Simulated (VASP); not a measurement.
# InNi2SbO6: structure and properties in VASP, part 5 of 12

Wanted: the relaxed cell of InNi2SbO6 and its properties. The start is a computed cell from the Materials Project.

VASP 6.6.1; PBEsol, DFT+U (Ni d 5 eV), spin-polarised from an antiferromagnetic start; plane waves and PAW (In_d, Ni, Sb, O).

Still holding for the runs below: The magnetic state follows from one typed start and may not be the lowest.

So far, gap on the k-mesh (eV): step 2 (full relaxation (PBEsol + U)) 1.58.

### 5. Bands along the symmetry lines (PBEsol + U)

The mesh alone shows little of the dispersion and can miss band extrema, so KPOINTS_OPT adds a path through the symmetry points after the self-consistent cycle.

INCAR reads:

```
SYSTEM = InNi2SbO6
PREC = Accurate
ENCUT = 520
EDIFF = 1E-06
NELM = 100
ISMEAR = 0
SIGMA = 0.05
LREAL = .FALSE.
ALGO = Normal
GGA = PS
NBANDS = 67
ISPIN = 2
MAGMOM = 0.003 1.701 -1.707 -0.003 0.005 0.005 0.005 -0.004 -0.004 -0.004
LDAU = .TRUE.
LDAUTYPE = 2
LDAUL = -1 2 -1 -1
LDAUU = 0 5 0 0
LDAUJ = 0 0 0 0
LDAUPRINT = 1
LASPH = .TRUE.
LMAXMIX = 4
LORBIT = 11
LWAVE = .FALSE.
LCHARG = .FALSE.
KPAR = 8
```

POSCAR reads:

```
InNi2SbO6
1.0
    2.5991060350      1.5006419776      4.6602525691
   -2.5991470921      1.5005708647      4.6602525691
    0.0000410571     -3.0012128423      4.6602525691
In Ni Sb O
1 2 1 6
Direct
    0.2065022235      0.2065022235      0.2065022235
    0.9995977795      0.9995977795      0.9995977795
    0.4944975019      0.4944975019      0.4944975019
    0.6966819362      0.6966819362      0.6966819362
    0.7827743529      0.0912585939      0.4079672835
    0.0912585939      0.4079672835      0.7827743529
    0.4079672835      0.7827743529      0.0912585939
    0.2966428013      0.8790321600      0.6214436973
    0.8790321600      0.6214436973      0.2966428013
    0.6214436973      0.2966428013      0.8790321600
```

KPOINTS reads:

```
Automatic mesh
0
Gamma
6 6 6
0 0 0
```

KPOINTS_OPT reads:

```
Line mode
12
Line-mode
Reciprocal
  0.00000000   0.00000000   0.00000000 GAMMA
  0.50000000   0.00000000   0.00000000 L

  0.50000000   0.00000000   0.00000000 L
  0.50000000   0.23578980  -0.23578980 B1

  0.76421020   0.50000000   0.23578980 B
  0.50000000   0.50000000   0.50000000 Z

  0.50000000   0.50000000   0.50000000 Z
  0.00000000   0.00000000   0.00000000 GAMMA

  0.00000000   0.00000000   0.00000000 GAMMA
  0.36789490   0.00000000  -0.36789490 X

  0.63210510   0.36789490   0.00000000 Q
  0.50000000   0.50000000   0.00000000 F

  0.50000000   0.50000000   0.00000000 F
  0.63210510   0.63210510   0.23578980 P1

  0.63210510   0.63210510   0.23578980 P1
  0.50000000   0.50000000   0.50000000 Z

  0.50000000   0.00000000   0.00000000 L
  0.76421020   0.36789490   0.36789490 P
```

PAW data sets: In_d, Ni, Sb and O (PBE family, release 64).

Run with:

```sh
$ mpirun -np 8 vasp_std
```

What it wrote:

```text
[... set-up lines as in an earlier step ...]
 entering main loop
       N       E                     dE             d eps       ncg     rms          rms(c)
DAV:   1     0.868411409583E+03    0.86841E+03   -0.30493E+04 10912   0.136E+03
DAV:   2     0.861554759942E+02   -0.78226E+03   -0.69403E+03 10944   0.390E+02
DAV:   3    -0.586381796180E+02   -0.14479E+03   -0.13712E+03 11819   0.164E+02
DAV:   4    -0.662012636286E+02   -0.75631E+01   -0.74816E+01 12479   0.403E+01
DAV:   5    -0.663628995129E+02   -0.16164E+00   -0.16154E+00 13520   0.619E+00    0.304E+01
DAV:   6    -0.608485486182E+02    0.55144E+01   -0.71314E+01 16231   0.786E+01    0.342E+01
DAV:   7    -0.600271259758E+02    0.82142E+00   -0.11960E+01 13727   0.511E+01    0.140E+01
DAV:   8    -0.603118728744E+02   -0.28475E+00   -0.25834E+00 14664   0.122E+01    0.896E+00
DAV:   9    -0.604171215087E+02   -0.10525E+00   -0.37147E-01 13013   0.691E+00    0.367E+00
DAV:  10    -0.604425949980E+02   -0.25473E-01   -0.63228E-02 16144   0.382E+00    0.110E+00
DAV:  11    -0.604457449663E+02   -0.31500E-02   -0.48887E-02 11929   0.125E+00    0.790E-01
DAV:  12    -0.604477913765E+02   -0.20464E-02   -0.21767E-03 15760   0.672E-01    0.236E-01
DAV:  13    -0.604480840344E+02   -0.29266E-03   -0.97322E-04 13992   0.201E-01    0.763E-02
DAV:  14    -0.604480853231E+02   -0.12887E-05   -0.22733E-04 12221   0.117E-01    0.474E-02
DAV:  15    -0.604481048400E+02   -0.19517E-04   -0.58292E-05 13096   0.873E-02    0.244E-02
DAV:  16    -0.604481138561E+02   -0.90161E-05   -0.21127E-05 13781   0.382E-02    0.130E-02
DAV:  17    -0.604481183205E+02   -0.44644E-05   -0.51800E-06 10477   0.154E-02    0.841E-03
DAV:  18    -0.604481237689E+02   -0.54484E-05   -0.94348E-06  8386   0.205E-02    0.561E-03
DAV:  19    -0.604481269607E+02   -0.31918E-05   -0.64032E-06  9156   0.154E-02    0.423E-03
DAV:  20    -0.604481292251E+02   -0.22644E-05   -0.53534E-06  7874   0.142E-02    0.319E-03
DAV:  21    -0.604481309152E+02   -0.16901E-05   -0.61372E-06  8342   0.141E-02    0.217E-03
DAV:  22    -0.604481317751E+02   -0.85984E-06   -0.51471E-06  8119   0.136E-02
   1 F= -.60448132E+02 E0= -.60448132E+02  d E =-.699914E-13  mag=     0.0000
 Start KPOINTS_OPT (optional k-point list driver)
k-point batch [1-40\108]
       N       E                     dE             ncg
DAV:   1     0.332532965039E+05   -0.28009E+05    10969
DAV:   2     0.356433635506E+04   -0.29689E+05    10896
DAV:   3    -0.207616386363E+04   -0.56405E+04    12106
DAV:   4    -0.237386793042E+04   -0.29770E+03    12615
DAV:   5    -0.238029656168E+04   -0.64286E+01    14344
DAV:   6    -0.238049111222E+04   -0.19455E+00    14181
DAV:   7    -0.238049663885E+04   -0.55266E-02    14586
DAV:   8    -0.238049673253E+04   -0.93683E-04    14128
DAV:   9    -0.238049673379E+04   -0.12580E-05     8615
DAV:  10    -0.238049673415E+04   -0.36331E-06     7680
[...]
k-point batch [81-108\108]
       N       E                     dE             ncg
DAV:   1     0.476414075992E+05   -0.27960E+05     7672
DAV:   2     0.267493680480E+05   -0.20892E+05     7608
DAV:   3     0.227287973550E+05   -0.40206E+04     8390
DAV:   4     0.225137357816E+05   -0.21506E+03     8767
DAV:   5     0.225091094865E+05   -0.46263E+01     9992
DAV:   6     0.225089639694E+05   -0.14552E+00     9912
DAV:   7     0.225089600788E+05   -0.38905E-02    10176
DAV:   8     0.225089600091E+05   -0.69759E-04     9816
DAV:   9     0.225089600081E+05   -0.95299E-06     6136
```

Wall time 2.5 min (8 MPI ranks of Intel Xeon 6975P-C (Granite Rapids), shared host); peak memory 7 GiB.

OUTCAR, selected parts (step 5):

```text
   k-points           NKPTS =     40   k-points in BZ     NKDIM =     40   number of bands    NBANDS=     67

   NELECT =      74.0000    total number of electrons

atom =   2  type =  2  l = 2

 onsite density matrix

spin component  1

spin component  2

  0.6977  0.3665  0.0000  0.0855 -0.0000
  0.3665  0.4650  0.0000 -0.0000  0.0855
  0.0000  0.0000  0.9741 -0.0000  0.0000
  0.0855 -0.0000 -0.0000  0.4650 -0.3665
 -0.0000  0.0855  0.0000 -0.3665  0.6977

 occupancies and eigenvectors

  o =  0.1875  v =  0.0000  0.0000  0.0000  0.0000  0.0000 -0.3339  0.2897 -0.0000  0.7508  0.4907      0.0000  0.0000  0.0000  0.0000  0.0000  0.0000  0.0000  0.0000  0.0000  0.0000
  o =  0.1875  v =  0.0000  0.0000  0.0000  0.0000  0.0000  0.4907 -0.7508 -0.0000  0.2897  0.3339      0.0000  0.0000  0.0000  0.0000  0.0000  0.0000  0.0000  0.0000  0.0000  0.0000
  o =  0.9741  v =  0.0000  0.0000  0.0000  0.0000  0.0000 -0.0000 -0.0000  1.0000  0.0000 -0.0000      0.0000  0.0000  0.0000  0.0000  0.0000  0.0000  0.0000  0.0000  0.0000  0.0000
  o =  0.9753  v =  0.0000  0.0000  0.0000  0.0000  0.0000  0.4526  0.2136 -0.0000  0.5538 -0.6655      0.0000  0.0000  0.0000  0.0000  0.0000  0.0000  0.0000  0.0000  0.0000  0.0000
  o =  0.9753  v =  0.0000  0.0000  0.0000  0.0000  0.0000 -0.6655 -0.5538 -0.0000  0.2136 -0.4526      0.0000  0.0000  0.0000  0.0000  0.0000  0.0000  0.0000  0.0000  0.0000  0.0000
  o =  0.9765  v = -0.0000 -0.0000  1.0000  0.0000 -0.0000  0.0000  0.0000  0.0000  0.0000  0.0000      0.0000  0.0000  0.0000  0.0000  0.0000  0.0000  0.0000  0.0000  0.0000  0.0000
  o =  0.9771  v =  0.4619  0.2214 -0.0000  0.5739 -0.6390  0.0000  0.0000  0.0000  0.0000  0.0000      0.0000  0.0000  0.0000  0.0000  0.0000  0.0000  0.0000  0.0000  0.0000  0.0000
  o =  0.9771  v = -0.6390 -0.5739 -0.0000  0.2214 -0.4619  0.0000  0.0000  0.0000  0.0000  0.0000      0.0000  0.0000  0.0000  0.0000  0.0000  0.0000  0.0000  0.0000  0.0000  0.0000
  o =  1.0348  v =  0.3604 -0.2838 -0.0000 -0.7356 -0.4986  0.0000  0.0000  0.0000  0.0000  0.0000      0.0000  0.0000  0.0000  0.0000  0.0000  0.0000  0.0000  0.0000  0.0000  0.0000
  o =  1.0348  v = -0.4986  0.7356 -0.0000 -0.2838 -0.3604  0.0000  0.0000  0.0000  0.0000  0.0000      0.0000  0.0000  0.0000  0.0000  0.0000  0.0000  0.0000  0.0000  0.0000  0.0000

atom =   3  type =  2  l = 2

 onsite density matrix

spin component  1

  0.7100 -0.3716  0.0000  0.0432 -0.0000
 -0.3716  0.4432 -0.0000 -0.0000  0.0432
  0.0000 -0.0000  0.9772  0.0000  0.0000
  0.0432 -0.0000  0.0000  0.4432  0.3716
 -0.0000  0.0432  0.0000  0.3716  0.7100

spin component  2

 occupancies and eigenvectors

  o =  0.1794  v =  0.1439  0.2942  0.0000  0.7625 -0.5580  0.0000  0.0000  0.0000  0.0000  0.0000      0.0000  0.0000  0.0000  0.0000  0.0000  0.0000  0.0000  0.0000  0.0000  0.0000
  o =  0.1794  v =  0.5580  0.7625 -0.0000 -0.2942  0.1439  0.0000  0.0000  0.0000  0.0000  0.0000      0.0000  0.0000  0.0000  0.0000  0.0000  0.0000  0.0000  0.0000  0.0000  0.0000
  o =  0.9737  v = -0.2041  0.2074 -0.0000  0.5376  0.7914  0.0000  0.0000  0.0000  0.0000  0.0000      0.0000  0.0000  0.0000  0.0000  0.0000  0.0000  0.0000  0.0000  0.0000  0.0000
  o =  0.9737  v =  0.7914 -0.5376 -0.0000  0.2074  0.2041  0.0000  0.0000  0.0000  0.0000  0.0000      0.0000  0.0000  0.0000  0.0000  0.0000  0.0000  0.0000  0.0000  0.0000  0.0000
  o =  0.9760  v =  0.0000  0.0000  0.0000  0.0000  0.0000 -0.1728  0.2060 -0.0000  0.5339  0.8017      0.0000  0.0000  0.0000  0.0000  0.0000  0.0000  0.0000  0.0000  0.0000  0.0000
  o =  0.9760  v =  0.0000  0.0000  0.0000  0.0000  0.0000  0.8017 -0.5339 -0.0000  0.2060  0.1728      0.0000  0.0000  0.0000  0.0000  0.0000  0.0000  0.0000  0.0000  0.0000  0.0000
  o =  0.9772  v = -0.0000  0.0000 -1.0000 -0.0000 -0.0000  0.0000  0.0000  0.0000  0.0000  0.0000      0.0000  0.0000  0.0000  0.0000  0.0000  0.0000  0.0000  0.0000  0.0000  0.0000
  o =  0.9793  v =  0.0000  0.0000  0.0000  0.0000  0.0000  0.0000 -0.0000  1.0000  0.0000  0.0000      0.0000  0.0000  0.0000  0.0000  0.0000  0.0000  0.0000  0.0000  0.0000  0.0000
  o =  1.0291  v =  0.0000  0.0000  0.0000  0.0000  0.0000  0.1206  0.2952 -0.0000  0.7651 -0.5594      0.0000  0.0000  0.0000  0.0000  0.0000  0.0000  0.0000  0.0000  0.0000  0.0000
  o =  1.0291  v =  0.0000  0.0000  0.0000  0.0000  0.0000 -0.5594 -0.7651 -0.0000  0.2952 -0.1206      0.0000  0.0000  0.0000  0.0000  0.0000  0.0000  0.0000  0.0000  0.0000  0.0000

 E-fermi :   6.1276

 spin component 1
 k-point     1 :       0.0000    0.0000    0.0000
  band No.  band energies     occupation
    ...
     33       5.0749      1.00000
     34       5.0749      1.00000
     35       5.1382      1.00000
     36       5.7890      1.00000
     37       5.7890      1.00000
     38       7.4649      0.00000
     39       9.7997      0.00000
     40       9.7997      0.00000
     41      11.0374      0.00000
     42      13.4050      0.00000
    ...

 k-point     2 :       0.1667    0.0000    0.0000
  band No.  band energies     occupation
    ...
     33       4.7639      1.00000
     34       4.9524      1.00000
     35       5.1133      1.00000
     36       5.7005      1.00000
     37       5.8159      1.00000
     38       8.0675      0.00000
     39       9.7410      0.00000
     40       9.7912      0.00000
     41      11.1976      0.00000
     42      13.1089      0.00000
    ...

  Total        0.0004592      0.0004592     -0.0232303     -0.0003142      0.0000000      0.0000000
  in kB        0.0067467      0.0067467     -0.3412797     -0.0046156      0.0000000      0.0000000
  external PRESSURE =      -0.1092621 kB  Pullay stress =       0.0000000 kB

 POSITION                                       TOTAL-FORCE (eV/Angst)
 -----------------------------------------------------------------------------------
      0.00000     -0.00000      2.88706         0.000000     -0.000000      0.005783
      0.00000     -0.00000     13.97513         0.000000     -0.000000      0.003545
      0.00000     -0.00000      6.91345        -0.000000      0.000000     -0.006618
      0.00000      0.00000      9.74014         0.000000      0.000000     -0.000262
      1.79734      0.08721      5.97444         0.005034      0.001291     -0.000681
     -0.82314     -1.60014      5.97444        -0.001399     -0.005005     -0.000681
     -0.97419      1.51293      5.97444        -0.003635      0.003714     -0.000681
     -1.51370     -0.10088      8.37503        -0.001082     -0.003305     -0.000135
      0.66949      1.36134      8.37503        -0.002321      0.002589     -0.000135
      0.84422     -1.26046      8.37503         0.003403      0.000715     -0.000135
 -----------------------------------------------------------------------------------
    total drift:                               -0.000000     -0.000000     -0.000543

  FREE ENERGIE OF THE ION-ELECTRON SYSTEM (eV)
  ---------------------------------------------------
  free  energy   TOTEN  =       -60.4481317751 eV

  energy  without entropy=      -60.4481317751  energy(sigma->0) =      -60.44813178

[... 14 parts as in an earlier step ...]

[... 10 further parts left out ...]
```

Spin-orbit coupling is off here; it can split and shift levels that hold much weight on In and Sb by tenths of an eV or more.

Numbers from this step:

```yaml
bands: 67
fermi_energy: 6.128 eV
pressure: -0.01093 GPa
least_gap_on_mesh_and_path: 1.578 eV
least_direct_gap_on_mesh_and_path: 1.676 eV
```

Spin up. Electronic bands along the path, in eV, zero at the valence-band top; v1 is the highest filled band, c1 the lowest empty one:

| point | v4 | v3 | v2 | v1 | c1 | c2 | c3 | c4 |
| --- | --- | --- | --- | --- | --- | --- | --- | --- |
| Γ | -0.81 | -0.75 | -0.10 | -0.10 | 1.58 | 3.91 | 3.91 | 5.15 |
| 0.55 of the way | -1.04 | -0.87 | -0.25 | -0.03 | 2.77 | 3.82 | 3.92 | 5.29 |
| L | -1.03 | -0.96 | -0.30 | 0.00 | 3.38 | 3.76 | 4.15 | 4.87 |
| 0.45 of the way | -0.97 | -0.82 | -0.32 | -0.02 | 3.49 | 3.75 | 4.15 | 4.96 |
| B1 | -0.91 | -0.81 | -0.31 | -0.08 | 3.57 | 3.77 | 4.28 | 5.29 |
| jump to B | -0.91 | -0.81 | -0.31 | -0.08 | 3.57 | 3.77 | 4.28 | 5.29 |
| 0.55 of the way | -0.96 | -0.84 | -0.29 | -0.05 | 3.48 | 3.76 | 4.20 | 5.07 |
| Z | -0.90 | -0.90 | -0.03 | -0.03 | 3.74 | 3.75 | 3.75 | 4.71 |
| 0.45 of the way | -0.93 | -0.82 | -0.06 | -0.03 | 2.74 | 3.75 | 3.91 | 5.09 |
| Γ | -0.81 | -0.75 | -0.10 | -0.10 | 1.58 | 3.91 | 3.91 | 5.15 |
| 0.45 of the way | -1.01 | -0.76 | -0.34 | -0.02 | 2.79 | 3.83 | 3.90 | 5.32 |
| X | -0.89 | -0.80 | -0.27 | -0.09 | 3.55 | 3.78 | 4.23 | 5.20 |
| jump to Q | -0.89 | -0.80 | -0.27 | -0.09 | 3.55 | 3.78 | 4.23 | 5.20 |
| 0.45 of the way | -0.94 | -0.77 | -0.35 | -0.10 | 3.49 | 3.83 | 4.25 | 5.45 |
| F | -1.07 | -0.70 | -0.41 | -0.11 | 3.46 | 3.85 | 4.26 | 5.62 |
| 0.45 of the way | -1.04 | -0.71 | -0.41 | -0.11 | 3.48 | 3.83 | 4.27 | 5.57 |
| P1 | -1.03 | -0.74 | -0.40 | -0.09 | 3.52 | 3.76 | 4.32 | 5.39 |
| 0.45 of the way | -0.96 | -0.84 | -0.30 | -0.06 | 3.47 | 3.76 | 4.22 | 5.09 |
| Z | -0.90 | -0.90 | -0.03 | -0.03 | 3.74 | 3.75 | 3.75 | 4.71 |
| jump to L | -1.03 | -0.96 | -0.30 | 0.00 | 3.38 | 3.76 | 4.15 | 4.87 |
| 0.45 of the way | -1.04 | -0.81 | -0.33 | -0.04 | 3.47 | 3.73 | 4.20 | 5.00 |
| P | -1.03 | -0.74 | -0.40 | -0.09 | 3.52 | 3.76 | 4.32 | 5.39 |

Of the projections kept (In, Ni, Sb, O), the largest for each band there, as a share of the weight inside these atoms' spheres; weight between the spheres isn't counted:

| point | v4 | v3 | v2 | v1 | c1 | c2 | c3 | c4 |
| --- | --- | --- | --- | --- | --- | --- | --- | --- |
| Γ | O 0.85 | O 0.70 | O 0.59 | O 0.59 | O 0.53 | Ni 0.84 | Ni 0.84 | O 0.46 |
| L | O 0.68 | O 0.64 | O 0.66 | O 0.64 | Ni 0.56 | Ni 0.71 | Ni 0.49 | O 0.42 |
| B1 | O 0.63 | O 0.63 | O 0.65 | O 0.64 | Ni 0.69 | Ni 0.81 | O 0.46 | In 0.45 |
| B | O 0.63 | O 0.63 | O 0.65 | O 0.64 | Ni 0.69 | Ni 0.81 | O 0.46 | In 0.45 |
| Z | O 0.52 | O 0.52 | O 0.68 | O 0.68 | O 0.60 | Ni 0.87 | Ni 0.87 | O 0.51 |
| Γ | O 0.85 | O 0.70 | O 0.59 | O 0.59 | O 0.53 | Ni 0.84 | Ni 0.84 | O 0.46 |

Spin down. Electronic bands along the path, in eV, zero at the valence-band top; v1 is the highest filled band, c1 the lowest empty one:

| point | v4 | v3 | v2 | v1 | c1 | c2 | c3 | c4 |
| --- | --- | --- | --- | --- | --- | --- | --- | --- |
| Γ | -0.87 | -0.87 | -0.21 | -0.21 | 1.58 | 4.17 | 4.17 | 5.15 |
| 0.55 of the way | -1.04 | -0.85 | -0.38 | -0.09 | 2.83 | 4.00 | 4.12 | 5.30 |
| L | -1.17 | -0.94 | -0.45 | -0.04 | 3.51 | 4.02 | 4.19 | 4.82 |
| 0.45 of the way | -0.98 | -0.80 | -0.46 | -0.05 | 3.59 | 4.06 | 4.20 | 4.89 |
| B1 | -0.90 | -0.61 | -0.50 | -0.20 | 3.79 | 4.02 | 4.27 | 5.27 |
| jump to B | -0.90 | -0.61 | -0.50 | -0.20 | 3.79 | 4.02 | 4.27 | 5.27 |
| 0.55 of the way | -0.96 | -0.87 | -0.49 | -0.27 | 3.79 | 4.02 | 4.13 | 5.15 |
| Z | -0.88 | -0.88 | -0.26 | -0.26 | 3.74 | 4.07 | 4.07 | 4.72 |
| 0.45 of the way | -0.92 | -0.73 | -0.24 | -0.19 | 2.75 | 4.09 | 4.14 | 5.09 |
| Γ | -0.87 | -0.87 | -0.21 | -0.21 | 1.58 | 4.17 | 4.17 | 5.15 |
| 0.45 of the way | -1.05 | -0.78 | -0.36 | -0.10 | 2.84 | 4.00 | 4.12 | 5.33 |
| X | -0.83 | -0.73 | -0.48 | -0.15 | 3.74 | 4.05 | 4.22 | 5.16 |
| jump to Q | -0.83 | -0.73 | -0.48 | -0.15 | 3.74 | 4.05 | 4.22 | 5.16 |
| 0.45 of the way | -0.83 | -0.70 | -0.49 | -0.24 | 3.80 | 4.04 | 4.18 | 5.45 |
| F | -0.87 | -0.69 | -0.45 | -0.33 | 3.84 | 4.00 | 4.15 | 5.65 |
| 0.45 of the way | -0.88 | -0.66 | -0.47 | -0.32 | 3.85 | 3.98 | 4.18 | 5.60 |
| P1 | -0.97 | -0.64 | -0.51 | -0.27 | 3.84 | 3.97 | 4.25 | 5.42 |
| 0.45 of the way | -0.97 | -0.85 | -0.50 | -0.26 | 3.80 | 4.01 | 4.15 | 5.17 |
| Z | -0.88 | -0.88 | -0.26 | -0.26 | 3.74 | 4.07 | 4.07 | 4.72 |
| jump to L | -1.17 | -0.94 | -0.45 | -0.04 | 3.51 | 4.02 | 4.19 | 4.82 |
| 0.45 of the way | -1.15 | -0.85 | -0.40 | -0.12 | 3.62 | 3.99 | 4.22 | 4.97 |
| P | -0.97 | -0.64 | -0.51 | -0.27 | 3.84 | 3.97 | 4.25 | 5.42 |

Of the projections kept (In, Ni, Sb, O), the largest for each band there, as a share of the weight inside these atoms' spheres; weight between the spheres isn't counted:

| point | v4 | v3 | v2 | v1 | c1 | c2 | c3 | c4 |
| --- | --- | --- | --- | --- | --- | --- | --- | --- |
| Γ | O 0.86 | O 0.80 | O 0.59 | O 0.59 | O 0.53 | Ni 0.84 | Ni 0.84 | O 0.45 |
| L | O 0.63 | O 0.63 | O 0.59 | O 0.64 | Ni 0.43 | Ni 0.78 | Ni 0.54 | O 0.42 |
| B1 | O 0.62 | O 0.60 | O 0.64 | O 0.60 | Ni 0.63 | Ni 0.80 | O 0.41 | In 0.45 |
| B | O 0.62 | O 0.60 | O 0.64 | O 0.60 | Ni 0.63 | Ni 0.80 | O 0.41 | In 0.45 |
| Z | O 0.66 | O 0.66 | O 0.64 | O 0.64 | O 0.60 | Ni 0.86 | Ni 0.86 | O 0.51 |
| Γ | O 0.86 | O 0.80 | O 0.59 | O 0.59 | O 0.53 | Ni 0.84 | Ni 0.84 | O 0.45 |

The path finds the gap of the mesh within 0.02 eV, so the mesh comes close to both band edges.

(Continued in part 6 of 12.)

[Lines on the potential files, build, host, timing and source positions are cut from VASP's logs without a mark.]

[Logs are printed without paths, hosts, clocks, repeated set-up lines and the standing remarks that a program may print on its own settings, such as how far it seeks lower states.]

[Hosts, paths, dates, database ids (printed as entryN), source tags and the programs' standing remarks are cut or masked in the printed files.]

[A measured line is paired with the nearest computed mode of its activity, which favours agreement.]

[In band tables of VASP the shares of atoms and orbitals are scaled to a sum of 1 inside the atoms' spheres.]
